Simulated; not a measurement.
**Lattice constants (Å) in related cells**

A. MnO (R-3m), antiparallel moments
B. FeO (R-3m), antiparallel moments
C. CoO (R-3m), antiparallel moments

Computed with an electronic-structure code (plane waves, PAW), the program's default PAW set. Each column's cells are at rest at that level. No structure search was made; lower ones may exist. The d electrons get no Hubbard U. Distinct lengths of the conventional cell; for sheets those of the run's cell.

| system | PBE |
|---|---|
| A | 3.183, 7.444 |
| B | 2.865, 8.194 |
| C | 2.827, 8.007 |

With PBE the first length is lowest for C and highest for A.

The program is an electronic-structure code.
